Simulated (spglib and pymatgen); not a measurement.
Space group R-3, hexagonal axes (No. 148); a = b = 13.729 Å, c = 5.994 Å, α = β = 90.00°, γ = 120.00°

| atom | site | symmetry | x | y | z |
|---|---|---|---|---|---|
| Ca | 18f | 1 | 0.1627 | 0.2085 | 0.2375 |
| Au | 18f | 1 | 0.2791 | 0.0562 | 0.2776 |
| Au | 3b | -3. | 0.0000 | 0.0000 | 0.5000 |
| Au | 3a | -3. | 0.0000 | 0.0000 | 0.0000 |

Problem. Expand the sites to the full conventional cell.

Solution. 42 atoms, in fractional coordinates:

```csv
atom,x,y,z
Ca,0.0458,0.8373,0.2375
Ca,0.1248,0.6209,0.9042
Ca,0.1627,0.2085,0.2375
Ca,0.1706,0.4582,0.4292
Ca,0.2085,0.0458,0.7625
Ca,0.2875,0.8294,0.4292
Ca,0.3791,0.5040,0.9042
Ca,0.4582,0.2875,0.5708
Ca,0.4960,0.8752,0.9042
Ca,0.5040,0.1248,0.0958
Ca,0.5418,0.7125,0.4292
Ca,0.6209,0.4960,0.0958
Ca,0.7125,0.1706,0.5708
Ca,0.7915,0.9542,0.2375
Ca,0.8294,0.5418,0.5708
Ca,0.8373,0.7915,0.7625
Ca,0.8752,0.3791,0.0958
Ca,0.9542,0.1627,0.7625
Au,0.0542,0.6105,0.3891
Au,0.0562,0.7771,0.7224
Au,0.1104,0.3876,0.9443
Au,0.2229,0.2791,0.7224
Au,0.2771,0.8896,0.9443
Au,0.2791,0.0562,0.2776
Au,0.3876,0.2771,0.0557
Au,0.3895,0.4438,0.3891
Au,0.4438,0.0542,0.6109
Au,0.5562,0.9458,0.3891
Au,0.6105,0.5562,0.6109
Au,0.6124,0.7229,0.9443
Au,0.7209,0.9438,0.7224
Au,0.7229,0.1104,0.0557
Au,0.7771,0.7209,0.2776
Au,0.8896,0.6124,0.0557
Au,0.9438,0.2229,0.2776
Au,0.9458,0.3895,0.6109
Au,0.0000,0.0000,0.5000
Au,0.3333,0.6667,0.1667
Au,0.6667,0.3333,0.8333
Au,0.0000,0.0000,0.0000
Au,0.3333,0.6667,0.6667
Au,0.6667,0.3333,0.3333
```

Coordinates from mp-12699 of the Materials Project (computed, not measured). Worked out with spglib and pymatgen to 0.01 Å.
